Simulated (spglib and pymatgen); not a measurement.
Tb2Si3Pd structure problem

A powder of Tb₂Si₃Pd is hexagonal.

Simulated powder pattern, Cu Kα, λ = 1.54184 Å (kinematic, ideal powder, no thermal factors, no anomalous dispersion; the 18 strongest lines at most, above 1 %, up to 2θ = 90°):

| 2θ (°) | I/Imax (%) |
|---|---|
| 12.42 | 5.1 |
| 21.60 | 6.9 |
| 22.42 | 4.8 |
| 24.99 | 29 |
| 33.82 | 100 |
| 35.18 | 5.7 |
| 36.24 | 4.5 |
| 44.01 | 37 |
| 45.77 | 9.0 |
| 51.27 | 3.9 |
| 52.84 | 11 |
| 56.63 | 21 |
| 65.37 | 17 |
| 67.34 | 4.1 |
| 74.38 | 17 |
| 76.94 | 7.1 |
| 80.93 | 5.4 |
| 87.57 | 4.1 |

**Question.** Index the lines and give the lattice centring and cell parameters.

**Answer.** Centring P, a = 8.2298 Å, b = 8.2298 Å, c = 7.9304 Å, α = 90.00°, β = 90.00°, γ = 120.00°. Lines: 12.42° (1 0 -1 0), 21.60° (1 1 -2 0), 22.42° (0002), 24.99° (2 0 -2 0), 33.82° (2 0 -2 2), 35.18° (2 1 -3 1), 36.24° (1 0 -1 3), 44.01° (2 2 -4 0), 45.77° (0004), 51.27° (4 0 -4 0), 52.84° (2 0 -2 4), 56.63° (4 0 -4 2), 65.37° (2 2 -4 4), 67.34° (3 2 -5 3), 74.38° (4 2 -6 2), 76.94° (2 0 -2 6), 80.93° (6 0 -6 0), 87.57° (4 2 -6 4). The structure behind the pattern has space group P6₃/mmc (No. 194); the lines alone need not fix it.

Structure: Materials Project mp-1208531, relaxed with DFT. By spglib and pymatgen, symprec 0.01 Å.
